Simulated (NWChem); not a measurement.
C$_{2}$H$_{5}$FSi; SMILES C=C(F)[SiH3]

Program: NWChem. Pople sets run with spherical d functions. Geometry: optimised at PBE-D3(BJ)/def2-SVP. Vertical excitations in the gas phase; the lowest state need not have the same character in each row.

```
level                          lowest excitation, singlet (eV)  oscillator strength of that lowest state  lowest state with f > 0.02, singlet (eV)  oscillator strength of that bright state  orbital gap (eV)
-----------------------------  -------------------------------  ----------------------------------------  ----------------------------------------  ----------------------------------------  ----------------
PBE/6-31+G*, full TDDFT                                   5.97                                     0.006                                      6.53                                     0.323              5.09
B3LYP/6-31+G*, full TDDFT                                 6.40                                     0.012                                      6.78                                     0.384              6.80
CAM-B3LYP/6-31+G*, full TDDFT                             6.80                                     0.018                                      6.94                                     0.417              9.67
Hartree-Fock/6-31+G*, TDHF                                7.18                                     0.522                                      7.18                                     0.522             11.99
```
